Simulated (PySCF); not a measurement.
Gas-phase reaction: 2 SnCl2 + H2 ⇌ 2 SnHCl + 2 Cl

Computed with PySCF and rigid-rotor harmonic-oscillator thermochemistry at 1 bar. † marks an energy on the PBE0/def2-TZVP geometry and frequencies. MP2 freezes the core. Open shells (unrestricted): Cl (multiplicity 2, electronic degeneracy 6); the rest are closed-shell singlets. Spin-orbit splitting is ignored; it lowers the true energy and changes the entropy of Cl. Sn: scalar-relativistic def2 core potential, no spin-orbit coupling. SnHCl: computed as isolated molecules; such fragments, hydroxides, amides, oligomers or adducts are transient or little studied in the gas. MP2 isn't extrapolated to the basis-set limit; its ΔH°(298 K) is 658.8 kJ in def2-SVP and 727.6 kJ in def2-TZVPP. The harmonic model lacks anharmonicity and excited electronic states, which grow with temperature; levels with a mode under 35 cm⁻¹ are left out. Soft modes under 120 cm⁻¹ make the harmonic entropy rough for SnCl2.

ΔH° and ΔS° at 298 K: BLYP/def2-TZVP† 692 kJ, 142 J/K; MP2/def2-TZVPP† 728 kJ, 142 J/K; PBE/def2-TZVP† 725 kJ, 142 J/K.

Q: With the heat capacities included, give log10 K (1 bar) at 1000, 1200, 1600, 1800, 2500 K from BLYP/def2-TZVP†, MP2/def2-TZVPP†, PBE/def2-TZVP†.

A: 
| T (K) | BLYP/def2-TZVP† | MP2/def2-TZVPP† | PBE/def2-TZVP† |
|---|---|---|---|
| 1000 | -28.8 | -30.7 | -30.6 |
| 1200 | -22.8 | -24.4 | -24.3 |
| 1600 | -15.2 | -16.4 | -16.3 |
| 1800 | -12.7 | -13.8 | -13.7 |
| 2500 | -7.0 | -7.8 | -7.7 |
